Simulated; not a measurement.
Consider the adsorption energy of O2 on slab B, per molecule. Reaction: cell B + O2 (gas) → cell A. A negative value means that the right-hand side lies lower.

Cell A: a slab of SnO2 (rutile, P4₂/mnm) cut along (110), 55 atoms, rectangular cell of 9.71 × 6.83 Å (66.3 Å²), symmetry Pmm2, 9.7 Å thick under 16 Å of vacuum, in-plane vectors held at the crystal's; planes from bottom to top: O3 | Sn6O6 | O3 × 2 | Sn6O6 | O3 × 2 | Sn6O6 | O4, its two faces unlike (dipole correction applied); added, foreign or displaced atoms, within the planes: O2 bound through O to 2 Sn at 2.25 Å; partly filled levels (a metallic host or states in the gap) with PBE; against B it holds O2 more, on a cell with three atoms a plane; spin state with PBE: run without spin, k-point mesh 3×3×1.
```
CELL_PARAMETERS angstrom
      9.71481     0.00000     0.00000
      0.00000     6.82659     0.00000
      0.00000     0.00000    25.72899
ATOMIC_POSITIONS crystal
  Sn 0.16687 0.25000 0.35754
  Sn 0.00031 0.75000 0.36447
  O  0.16688 0.56490 0.35488
  O  0.16688 0.93510 0.35488
  O  0.99986 0.25000 0.31151
  O  0.00095 0.25000 0.41484
  Sn 0.16678 0.75000 0.49489
  Sn 0.99981 0.25000 0.49598
  O  0.16802 0.05299 0.49703
  O  0.16802 0.44701 0.49703
  O  0.00158 0.75000 0.44309
  O  0.99827 0.75000 0.54494
  Sn 0.16560 0.25000 0.63533
  Sn 0.99866 0.75000 0.62331
  O  0.16406 0.56541 0.63118
  O  0.16406 0.93459 0.63118
  O  0.99919 0.25000 0.57718
  O  0.00011 0.25000 0.68103
  Sn 0.49980 0.25000 0.35754
  Sn 0.33333 0.75000 0.36481
  O  0.49979 0.56490 0.35488
  O  0.49979 0.93510 0.35488
  O  0.33333 0.25000 0.31133
  O  0.33333 0.25000 0.41494
  Sn 0.49988 0.75000 0.49489
  Sn 0.33333 0.25000 0.49635
  O  0.49865 0.05299 0.49703
  O  0.49865 0.44701 0.49703
  O  0.33333 0.75000 0.44348
  O  0.33333 0.75000 0.54550
  Sn 0.50107 0.25000 0.63533
  Sn 0.33333 0.75000 0.62369
  O  0.50260 0.56541 0.63118
  O  0.50260 0.93459 0.63118
  O  0.33333 0.25000 0.58214
  Sn 0.83333 0.25000 0.35771
  Sn 0.66636 0.75000 0.36447
  O  0.83333 0.56501 0.35525
  O  0.83333 0.93499 0.35525
  O  0.66681 0.25000 0.31151
  O  0.66572 0.25000 0.41484
  Sn 0.83333 0.75000 0.49361
  Sn 0.66685 0.25000 0.49598
  O  0.83333 0.05196 0.49497
  O  0.83333 0.44804 0.49497
  O  0.66509 0.75000 0.44309
  O  0.66840 0.75000 0.54494
  Sn 0.83333 0.25000 0.63366
  Sn 0.66801 0.75000 0.62331
  O  0.83333 0.56443 0.63460
  O  0.83333 0.93557 0.63460
  O  0.66748 0.25000 0.57718
  O  0.66656 0.25000 0.68103
  O  0.33333 0.13852 0.68785
  O  0.33333 0.36148 0.68785
```

Cell B: a slab of SnO2 (rutile, P4₂/mnm) cut along (110), 53 atoms, rectangular cell of 9.71 × 6.83 Å (66.3 Å²), symmetry Pmm2, 9.6 Å thick under 16 Å of vacuum, in-plane vectors held at the crystal's; planes from bottom to top: O3 | Sn6O6 | O3 × 2 | Sn6O6 | O3 × 2 | Sn6O6 | O2, its two faces unlike (dipole correction applied); O missing from the crystal's sites; partly filled levels (a metallic host or states in the gap) with PBE; spin state with PBE: run without spin, k-point mesh 3×3×1.
```xyz
53
Lattice="9.7148 0.0000 0.0000 0.0000 6.8266 0.0000 0.0000 0.0000 25.4757" Properties=species:S:1:pos:R:3 pbc="T T T"
Sn     1.6181     1.7066     9.0948
Sn    -0.0001     5.1199     9.4011
O      1.6191     3.8508     9.1524
O      1.6191     6.3891     9.1524
O     -0.0043     1.7066     7.9259
O      0.0149     1.7066    10.5972
Sn     1.6163     5.1199    12.7508
Sn    -0.0106     1.7066    12.6471
O      1.6311     0.3731    12.8092
O      1.6311     3.0401    12.8092
O      0.0056     5.1199    11.4462
O      0.0141     5.1199    14.1131
Sn     1.4659     1.7066    16.0709
Sn     0.0055     5.1199    16.1616
O      1.6719     3.8065    16.4335
O      1.6719     6.4334    16.4335
O     -0.0869     1.7066    14.7668
O      0.0517     1.7066    17.4822
Sn     4.8584     1.7066     9.0948
Sn     3.2383     5.1199     9.3897
O      4.8574     3.8508     9.1524
O      4.8574     6.3891     9.1524
O      3.2383     1.7066     7.9222
O      3.2383     1.7066    10.5942
Sn     4.8602     5.1199    12.7508
Sn     3.2383     1.7066    12.6354
O      4.8455     0.3731    12.8092
O      4.8455     3.0401    12.8092
O      3.2383     5.1199    11.4370
O      3.2383     5.1199    14.0773
Sn     5.0106     1.7066    16.0709
Sn     3.2383     5.1199    16.0902
O      4.8047     3.8065    16.4335
O      4.8047     6.4334    16.4335
O      3.2383     1.7066    14.9762
Sn     8.0957     1.7066     9.1073
Sn     6.4767     5.1199     9.4011
O      8.0957     3.8508     9.1593
O      8.0957     6.3891     9.1593
O      6.4808     1.7066     7.9259
O      6.4616     1.7066    10.5972
Sn     8.0957     5.1199    12.7746
Sn     6.4872     1.7066    12.6471
O      8.0957     0.3548    12.7063
O      8.0957     3.0585    12.7063
O      6.4709     5.1199    11.4462
O      6.4625     5.1199    14.1131
Sn     8.0957     1.7066    16.3464
Sn     6.4710     5.1199    16.1616
O      8.0957     3.8370    16.3955
O      8.0957     6.4029    16.3955
O      6.5634     1.7066    14.7668
O      6.4249     1.7066    17.4822
```

Reference: an isolated O2 molecule (triplet) in a box of 11 × 11 × 13 Å.

Plane-wave PAW calculations with the program, its default PAW set, cutoff 420 eV, 500 eV for r2SCAN. The structures are at rest with PBE, within the held lattices; other levels are single points on them. HSE06 runs on coarser k-point meshes, mended by the PBE difference between the two meshes. Some cells are metallic or hold partly filled levels, where a hybrid on a coarse mesh is less sure. Neutral cells; Fermi-Dirac smearing of at most 0.05 eV in the solids, energies taken to zero width. The lattices are those relaxed with PBE, so at other levels the solids can be strained, which adds to the spread. Larger cells are relaxed from a start prepared with the learned potential CHGNet, on a coarser mesh till forces fall under 0.03 eV/Å, which some starts already meet. A dispersion term (D3(BJ), or D4 for r2SCAN) was computed beside these levels and is taken off wherever the name lacks it. Nuclei at rest; no vibrational terms. Cells are local rest points, mostly with their start's symmetry. The runs are scalar-relativistic, without spin-orbit coupling. No correction for cell size. The state moves with the level: A is free of partly filled levels with HSE06 but metallic or partly filled with PBE; B is free of partly filled levels with HSE06 but metallic or partly filled with PBE. Cell A has symmetry Pmm2 and got no random move, so less symmetric positions, which may lie lower, weren't tried.

Levels: PBE, PBE+D3(BJ), LDA, PBEsol, r2SCAN, HSE06.

At which levels does the right-hand side lie lower?

too close to call: PBE (0.05); downhill: PBE+D3(BJ) (-0.21), LDA (-0.79), PBEsol (-0.29), r2SCAN (-0.73), HSE06 (-0.49) (values in eV; within 0.05 eV of zero counts as too close to call). The levels span 0.84 eV, from LDA (-0.79) to PBE (0.05).
